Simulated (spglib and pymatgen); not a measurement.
Space group P4/ncc, origin choice 1 (No. 130); a = b = 10.8805 Å, c = 6.3897 Å, α = β = γ = 90.00°

```json
[
 {"atom": "Y", "site": "16g", "symmetry": "1", "x": "0.2081", "y": "0.4119", "z": "0.1162"},
 {"atom": "Y", "site": "4b", "symmetry": "-4..", "x": "0.0000", "y": "0.0000", "z": "0.0000"},
 {"atom": "Ir", "site": "8f", "symmetry": "..2", "x": "0.1534", "y": "0.1534", "z": "0.2500"},
 {"atom": "Ir", "site": "4c", "symmetry": "4..", "x": "0.5000", "y": "0.0000", "z": "0.1304"}
]
```

The cell is strained by +2 % along [111]; perpendicular directions and fractional coordinates are kept.

**Question.** Give the symmetry of the changed crystal and its independent sites.

**Answer.** Monoclinic, point group 2/m (order 4, from 16), Pearson symbol mS64. Geometry alone; nothing is said of energy. Sites in one of the equivalent settings:

Space group C2/c (No. 15); a = 15.650 Å, b = 15.387 Å, c = 6.409 Å, α = γ = 90.00°, β = 90.80°

| atom | site | symmetry | x | y | z |
|---|---|---|---|---|---|
| Y | 8f | 1 | 0.1900 | 0.3519 | 0.1162 |
| Y | 8f | 1 | 0.3981 | 0.4400 | 0.1162 |
| Y | 8f | 1 | 0.1900 | 0.1481 | 0.3838 |
| Y | 8f | 1 | 0.1019 | 0.5600 | 0.1162 |
| Y | 8f | 1 | 0.0000 | 0.2500 | 0.0000 |
| Ir | 4e | 2 | 0.0000 | 0.0966 | 0.2500 |
| Ir | 8f | 1 | 0.3466 | 0.2500 | 0.2500 |
| Ir | 4e | 2 | 0.0000 | 0.4034 | 0.2500 |
| Ir | 8f | 1 | 0.2500 | 0.0000 | 0.1304 |

Structure: Materials Project mp-1198712, relaxed with DFT. Worked out with spglib and pymatgen to 0.01 Å.
